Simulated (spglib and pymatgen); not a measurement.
K2Cu3(SeO3)4: a form to analyse

Space group P-1 (No. 2); a = 5.501 Å, b = 7.483 Å, c = 8.576 Å, α = 96.21°, β = 108.39°, γ = 93.19°

```csv
atom,site,symmetry,x,y,z
K,2i,1,0.1522,0.5837,0.2996
Cu,2i,1,0.5992,0.2518,0.2186
Cu,1a,-1,0.0000,0.0000,0.0000
Se,2i,1,0.4242,0.1855,0.8706
Se,2i,1,0.1952,0.1357,0.4125
O,2i,1,0.4423,0.2766,0.3928
O,2i,1,0.7247,0.2375,0.0278
O,2i,1,0.0542,0.7265,0.6161
O,2i,1,0.6275,0.6309,0.2265
O,2i,1,0.1128,0.9713,0.2404
O,2i,1,0.2682,0.2097,0.0285
```

### Question
Which reflections appear in the electron diffraction pattern down [001]?

### Answer
one of each Friedel pair, out to 0.56 1/Å (kinematic intensities, thin crystal, no double diffraction; above 0.5 % of the strongest):

```tsv
hkl	g (1/Å)	d (Å)	I (%)
010	0.135	7.406	5.2
100	0.192	5.196	1.2
1 -1 0	0.224	4.458	4.3
110	0.245	4.075	0.7
020	0.270	3.703	25
1 -2 0	0.316	3.161	100
120	0.346	2.888	1.6
2 -1 0	0.396	2.528	0.9
030	0.405	2.469	3.3
210	0.420	2.382	3.0
1 -3 0	0.432	2.317	7.9
2 -2 0	0.449	2.229	3.2
130	0.465	2.152	1.7
220	0.491	2.038	4.2
040	0.540	1.851	2.3
1 -4 0	0.556	1.799	2.1
```

The structure is the DFT-relaxed one (GGA, GGA+U or r2SCAN) of Materials Project entry mp-556074. By spglib and pymatgen, symprec 0.01 Å.
